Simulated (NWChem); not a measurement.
C2H6F2Si; SMILES [SiH2]([C@H](F)C)F

```xyz
11

C     -0.8001     1.9434    -0.1021
C      0.1322     0.7860    -0.3879
F      1.3571     1.0158     0.2310
Si    -0.5187    -0.8806     0.2393
F      0.4734    -2.0690    -0.2575
H     -1.7516     1.8233    -0.6425
H     -0.3400     2.8894    -0.4261
H     -1.0200     2.0274     0.9738
H      0.3201     0.7183    -1.4762
H     -0.5434    -0.8805     1.7273
H     -1.8709    -1.1479    -0.3293
```
Atoms are numbered in this order, from 1.

Results from NWChem. Medium grid unless said otherwise, to which SCAN and Minnesota functionals are sensitive. Geometry: optimised at PBE0/def2-SVP. Hybrids' shares of exact exchange are those that their runs print; pure functionals count as 0. The functionals differ in more than this share.

```
row                    share of exact exchange  orbital gap (eV)
---------------------  -----------------------  ----------------
PBE/def2-SVP                              0.00              6.40
r2SCAN/def2-SVP                           0.00              7.14
TPSSh/def2-SVP                            0.10          withheld
B3LYP/def2-SVP                            0.20              8.42
Hartree-Fock/def2-SVP                     1.00             15.97
```

Q: Fit a straight line of the last column on the one before it, predict the withheld value, and compare with the run.

A: 
1. Means of the 4 shown rows: x = 0.300, y = 9.482. Slope Σ(x − x̄)(y − ȳ)/Σ(x − x̄)² = 6.275/0.6800 = 9.228; intercept 6.714.
2. The shown rows scatter about the line by 0.274 (root mean square); the largest residual is +0.43, at r2SCAN/def2-SVP.
3. At x = 0.10 (TPSSh/def2-SVP; inside the shown range) the line gives 7.64.
4. The run gives 7.75, +0.11 from the line, 0.4 times the scatter.
